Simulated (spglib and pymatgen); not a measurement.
## Sm$_{2}$ZrS$_{5}$ structure problem

```cif
data_S20Sm8Zr4
_chemical_formula_sum 'Sm8 Zr4 S20'
_space_group_name_H-M_alt 'Pnma'
_space_group_IT_number 62
_space_group_name_Hall '-P 2ac 2n'
_cell_length_a 11.63391
_cell_length_b 7.89968
_cell_length_c 7.34364
_cell_angle_alpha 90.000
_cell_angle_beta 90.000
_cell_angle_gamma 90.000
loop_
_space_group_symop_operation_xyz
  'x, y, z'
  '-x, -y, -z'
  '-x+1/2, -y, z+1/2'
  'x+1/2, y, -z+1/2'
  'x+1/2, -y+1/2, -z+1/2'
  '-x+1/2, y+1/2, z+1/2'
  '-x, y+1/2, -z'
  'x, -y+1/2, z'
loop_
_atom_site_label
_atom_site_type_symbol
_atom_site_symmetry_multiplicity
_atom_site_Wyckoff_symbol
_atom_site_fract_x
_atom_site_fract_y
_atom_site_fract_z
_atom_site_occupancy
Sm1 Sm 8 d 0.17745 0.00162 0.97135 1
Zr1 Zr 4 c 0.00732 0.75000 0.42364 1
S1 S 8 d 0.08939 0.03615 0.33688 1
S2 S 4 c 0.31675 0.25000 0.16168 1
S3 S 4 c 0.00385 0.75000 0.05362 1
S4 S 4 c 0.20709 0.25000 0.68410 1
```

Q: List the strongest reflections for Cu Kα radiation (λ = 1.54184 Å).

A: Simulated powder pattern, Cu Kα, λ = 1.54184 Å (kinematic, ideal powder, no thermal factors, no anomalous dispersion; the 30 strongest lines at most, above 1 %, up to 2θ = 90°):

```
2θ (°)  d (Å)  I/Imax (%)          hkl
------  -----  ----------  -----------
15.23   5.817          11        (200)
22.51   3.950          25  (020)+(211)
24.24   3.672          53        (002)
25.98   3.429         100        (301)
26.75   3.333          53        (121)
27.29   3.268          50        (220)
33.13   2.704          15        (401)
33.32   2.689          25        (022)
34.22   2.620          31        (122)
34.64   2.589          70        (321)
36.82   2.441          73        (222)
37.55   2.395          16        (103)
38.44   2.342          23        (420)
40.68   2.218          10        (501)
41.63   2.169          10        (213)
43.73   2.070          25        (303)
44.22   2.048         9.5        (123)
45.95   1.975          32        (040)
46.86   1.939          14        (600)
46.98   1.934          47        (521)
49.73   1.833          16        (323)
52.62   1.739          14        (042)
53.44   1.715          18        (602)
53.55   1.711          29        (341)
58.70   1.573          11        (622)
65.30   1.429          15        (343)
67.72   1.384          11        (640)
70.27   1.340         9.2        (225)
73.09   1.295          13        (642)
74.12   1.279          13        (822)
```

The structure is the DFT-relaxed one (GGA, GGA+U or r2SCAN) of Materials Project entry mp-1196148. Analysis: spglib and pymatgen, 0.01 Å.
